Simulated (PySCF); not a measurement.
Gas-phase reaction: InF₃ = InF + 2 F

Method: PySCF energies plus ideal-gas RRHO corrections (1 bar). † marks an energy on the PBE0/def2-TZVP geometry and frequencies; other levels use their own. MP2 freezes the core. Open shells (unrestricted): F (multiplicity 2, electronic degeneracy 6); the rest are closed-shell singlets. Spin-orbit splitting is ignored; it lowers the true energy and changes the entropy of F. In: scalar-relativistic def2 core potential, no spin-orbit coupling. MP2 isn't extrapolated to the basis-set limit; its ΔH°(298 K) is 699.7 kJ in def2-SVP and 704.6 kJ in def2-TZVPP. The harmonic model lacks anharmonicity and excited electronic states, which grow with temperature; levels with a mode under 35 cm⁻¹ are left out.

ΔH° and ΔS° at 298 K: BLYP/def2-TZVP† 655 kJ, 247 J/K; MP2/def2-SVP† 700 kJ, 247 J/K; MP2/def2-TZVPP† 705 kJ, 247 J/K; PBE/def2-SVP 687 kJ, 244 J/K.

**Question.** With the heat capacities included, give log10 K (1 bar) at 500, 800, 1000, 1800, 2500 K from BLYP/def2-TZVP†, MP2/def2-SVP†, MP2/def2-TZVPP†, PBE/def2-SVP.

**Answer.** 
| T (K) | BLYP/def2-TZVP† | MP2/def2-SVP† | MP2/def2-TZVPP† | PBE/def2-SVP |
|---|---|---|---|---|
| 500 | -55.4 | -60.2 | -60.7 | -59.0 |
| 800 | -29.8 | -32.7 | -33.0 | -32.1 |
| 1000 | -21.2 | -23.6 | -23.8 | -23.1 |
| 1800 | -6.1 | -7.4 | -7.5 | -7.2 |
| 2500 | -0.8 | -1.7 | -1.8 | -1.6 |
